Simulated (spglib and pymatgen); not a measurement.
# Cu$_{3}$(P$_{2}$O$_{7}$)$_{2}$: a form to analyse

```yaml
crystal:
  lattice:
    - [4.84665, 0.00000, 0.00000]
    - [2.16348, 6.69611, 0.00000]
    - [2.10024, 2.66507, 7.77410]
  atoms:
    - { symbol: Cu, position: [0.03590, 0.16910, 0.55920] }
    - { symbol: Cu, position: [0.96410, 0.83090, 0.44080] }
    - { symbol: Cu, position: [0.00000, 0.00000, 0.00000] }
    - { symbol: P, position: [0.37680, 0.48690, 0.29720] }
    - { symbol: P, position: [0.62320, 0.51310, 0.70280] }
    - { symbol: P, position: [0.35050, 0.15760, 0.18390] }
    - { symbol: P, position: [0.64950, 0.84240, 0.81610] }
    - { symbol: O, position: [0.30760, 0.33110, 0.48090] }
    - { symbol: O, position: [0.69240, 0.66890, 0.51910] }
    - { symbol: O, position: [0.18350, 0.05240, 0.37100] }
    - { symbol: O, position: [0.81650, 0.94760, 0.62900] }
    - { symbol: O, position: [0.69710, 0.47880, 0.26680] }
    - { symbol: O, position: [0.30290, 0.52120, 0.73320] }
    - { symbol: O, position: [0.29640, 0.40160, 0.16450] }
    - { symbol: O, position: [0.70360, 0.59840, 0.83550] }
    - { symbol: O, position: [0.21730, 0.15730, 0.04120] }
    - { symbol: O, position: [0.78270, 0.84270, 0.95880] }
    - { symbol: O, position: [0.82610, 0.28670, 0.73380] }
    - { symbol: O, position: [0.17390, 0.71330, 0.26620] }
    - { symbol: O, position: [0.67950, 0.05540, 0.18500] }
    - { symbol: O, position: [0.32050, 0.94460, 0.81500] }
```

Question: Give the reciprocal lattice vectors (with 2π) and the volume of the Brillouin zone.

Answer: rows in 1/Å:
```
 1.2964  -0.4189  -0.2066
 0.0000   0.9383  -0.3217
 0.0000   0.0000   0.8082
```

Zone volume 0.9832 Å⁻³.

Question: Reduce the Γ-centred 10×8×6 Monkhorst–Pack mesh by symmetry and time reversal: how many points are left?

Answer: 244 of 480.

Structure: Materials Project mp-1190666, relaxed with DFT. By spglib and pymatgen, symprec 0.01 Å.
